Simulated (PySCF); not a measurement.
Gas-phase reaction: 3 H2CSiH2 + (CH3)3SiH + 2 CH ⇌ 4 (CH3)2Si

Energies from PySCF (xtb for GFN2), thermal terms from the rigid-rotor harmonic-oscillator model, ideal gas at 1 bar. † marks an energy on the PBE0/def2-TZVP geometry and frequencies; other levels use their own. 6-31G* has spherical d functions here. Open shells (unrestricted): CH (multiplicity 2, electronic degeneracy 4); the rest are closed-shell singlets. GFN2 has no spin-polarisation term. Spin-orbit splitting is ignored; it lowers the true energy and changes the entropy of CH. B3LYP is the form with VWN-RPA correlation. No R ln 2 is added for the mirror-image form of (CH3)2Si. H2CSiH2, (CH3)2Si: computed as isolated molecules; such fragments, hydroxides, amides, oligomers or adducts are transient or little studied in the gas. The harmonic model lacks anharmonicity and excited electronic states, which grow with temperature; levels with a mode under 35 cm⁻¹ are left out. Internal rotation in (CH3)3SiH, (CH3)2Si is treated as a harmonic vibration of one conformer, which makes the entropy rough. Warning, spin contamination: CH (B3LYP/def2-TZVP†, BLYP/def2-TZVP†).

ΔH° and ΔS° at 298 K: B3LYP/6-31G* -1060 kJ, -236 J/K; B3LYP/def2-TZVP† -1009 kJ, -244 J/K; BLYP/def2-TZVP† -991 kJ, -244 J/K; GFN2-xTB -1161 kJ, -236 J/K.

With the heat capacities included, give log10 K (1 bar) at 600, 1000, 1200, 1400, 2000 K from B3LYP/6-31G*, B3LYP/def2-TZVP†, BLYP/def2-TZVP†, GFN2-xTB.


```json
[
 {"T (K)": "600", "B3LYP/6-31G*": "79.8", "B3LYP/def2-TZVP†": "74.9", "BLYP/def2-TZVP†": "73.4", "GFN2-xTB": "88.3"},
 {"T (K)": "1000", "B3LYP/6-31G*": "42.6", "B3LYP/def2-TZVP†": "39.6", "BLYP/def2-TZVP†": "38.7", "GFN2-xTB": "47.3"},
 {"T (K)": "1200", "B3LYP/6-31G*": "33.3", "B3LYP/def2-TZVP†": "30.8", "BLYP/def2-TZVP†": "30.0", "GFN2-xTB": "37.0"},
 {"T (K)": "1400", "B3LYP/6-31G*": "26.7", "B3LYP/def2-TZVP†": "24.4", "BLYP/def2-TZVP†": "23.8", "GFN2-xTB": "29.7"},
 {"T (K)": "2000", "B3LYP/6-31G*": "14.7", "B3LYP/def2-TZVP†": "13.1", "BLYP/def2-TZVP†": "12.7", "GFN2-xTB": "16.5"}
]
```
